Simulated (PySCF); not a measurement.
Acid–base and redox partners of C=[SiH2]. Isolated molecules, 0 K electronic values unless said otherwise. Strings in code marks are SMILES.

Quantity: electronic energy of isomers of CH3Si (charge -1) relative to `C=[SiH-]`, in kcal/mol.

Case: `[CH-]=[SiH2]` (not the most acidic site). Geometry of `[CH-]=[SiH2]` (charge -1, multiplicity 1, Å):

```xyz
5

C      0.8047     1.0297    -0.2047
Si    -0.3962    -0.1658     0.0453
H      1.8280     0.6153    -0.1850
H     -0.3814    -1.6744     0.2899
H     -1.8551     0.1953     0.0545
```

Task: What electronic energy of isomers of CH3Si (charge -1) relative to `C=[SiH-]` does PBE-D3(BJ)/def2-TZVPD // PBE0-D4/def2-TZVPD (PySCF) give?

Result: 33.6 kcal/mol.
